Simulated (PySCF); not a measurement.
Gas-phase reaction: 3 Si2H6 = 2 c-Si3H6 + 3 H2

Method: PySCF energies plus ideal-gas RRHO corrections (1 bar). † marks an energy on the PBE0/def2-TZVP geometry and frequencies; other levels use their own. CCSD(T) freezes the core. 6-31G* has spherical d functions here. All species are closed-shell singlets. B3LYP is the form with VWN-RPA correlation. c-Si3H6: computed as isolated molecules; such fragments, hydroxides, amides, oligomers or adducts are transient or little studied in the gas. CCSD(T) isn't extrapolated to the basis-set limit.

| level | ΔH°(298 K), kJ |
|---|---|
| B3LYP/6-31G* | ___ |
| B3LYP/def2-TZVP† | 322 |
| CCSD(T)/def2-TZVPP† | 312 |
| HF/def2-TZVP† | ___ |
| M06-2X/def2-TZVP† | 296 |
| r2SCAN/def2-TZVP† | ___ |

Task: Some entries are withheld; supply them.

Result: 
- B3LYP/6-31G*, ΔH°(298 K), kJ: 322
- HF/def2-TZVP†, ΔH°(298 K), kJ: 411
- r2SCAN/def2-TZVP†, ΔH°(298 K), kJ: 276
